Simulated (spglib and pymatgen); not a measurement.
ZnWF6: trigonal, a = 5.0899 Å, b = 5.0899 Å, c = 14.1680 Å, α = 90.00°, β = 90.00°, γ = 120.00°.

**Question.** Give the spacings of the planes (103) and (0 -1 2) and the angle between them.

**Answer.** d(103) = 3.222 Å, d(0 -1 2) = 3.743 Å, angle between normals 87.1°; both lie in the zone [3 -2 -1].

**Question.** Give the spacings of the planes (012) and (2 -1 1) and the angle between them.

**Answer.** d(012) = 3.743 Å, d(2 -1 1) = 2.505 Å, angle between normals 84.6°; both lie in the zone [3 4 -2].

**Question.** Give the spacings of the planes (-1 1 2) and (-1 0 2) and the angle between them.

**Answer.** d(-1 1 2) = 3.743 Å, d(-1 0 2) = 3.743 Å, angle between normals 50.2°; both lie in the zone [201].

Structure: Materials Project mp-1400616, relaxed with DFT. Worked out with spglib and pymatgen to 0.01 Å.
